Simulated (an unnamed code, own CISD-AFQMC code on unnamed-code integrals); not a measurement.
C3HCl, SMILES `C#C[C]Cl` (singlet; the order of the spin states depends on the level) (charge 0, multiplicity 1). This singlet lies 0.08 eV above the relaxed triplet at the level B3LYP/cc-pVTZ // PBE0-D3(BJ)/def2-TZVP (unnamed code); other levels give the other order.

Cartesian coordinates (Å):
SMILES: C#C[C]Cl
```xyz
5

C     -1.2373    -0.2028    -0.7291
C     -0.0252    -0.1985    -0.6249
C      1.3296    -0.4157    -0.4916
Cl     2.2317     1.0150    -0.5225
H     -2.2988    -0.1981    -0.8209
```
Charge 0, spin multiplicity 1.

Frozen-core correlation energies in cc-pVDZ at a geometry from PBE0-D3(BJ)/def2-TZVP, on an HF energy of -573.51518 Ha (<S^2> = 0.00, restricted and unstable towards unrestricted orbitals). Wave-function levels are from the unnamed code, the walk from an own CISD-AFQMC code on the unnamed code integrals (time step 0.005/Ha, trial state from CCSD amplitudes, largest double 0.07).

```
level    correlation energy (mHa)
-------  ------------------------
MP2                        -489.7
CCSD                       -521.7
CCSD(T)                    -545.0
```

**Question.** What correlation energy does phaseless AFQMC give, and where does it lie among these levels?

**Answer.** -548.3 ± 0.4 mHa (one standard error). AFQMC minus each level: MP2 -58.6 mHa, CCSD -26.6 mHa, CCSD(T) -3.3 mHa.
